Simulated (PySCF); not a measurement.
Gas-phase reaction: 3 C2F4 + 2 H2 → 2 CH2CF2 + 2 CF4

Computed with PySCF and rigid-rotor harmonic-oscillator thermochemistry at 1 bar. † marks an energy on the PBE0/def2-TZVP geometry and frequencies; other levels use their own. 6-31G* has spherical d functions here. All species are closed-shell singlets.

PBE0/def2-SVP† gives ΔH°(298 K) = -572 kJ.

Question: What do HF/6-31G*, ωB97M-V/def2-TZVP†, ωB97X-V/def2-TZVP† give?

Answer: HF/6-31G*: -658 kJ; ωB97M-V/def2-TZVP†: -546 kJ; ωB97X-V/def2-TZVP†: -546 kJ. For scale, ΔH°(298 K) is -572 kJ at this level, -546 kJ at ωB97M-V/def2-TZVP†, and runs from -658 to -434 kJ over the 20 levels computed.
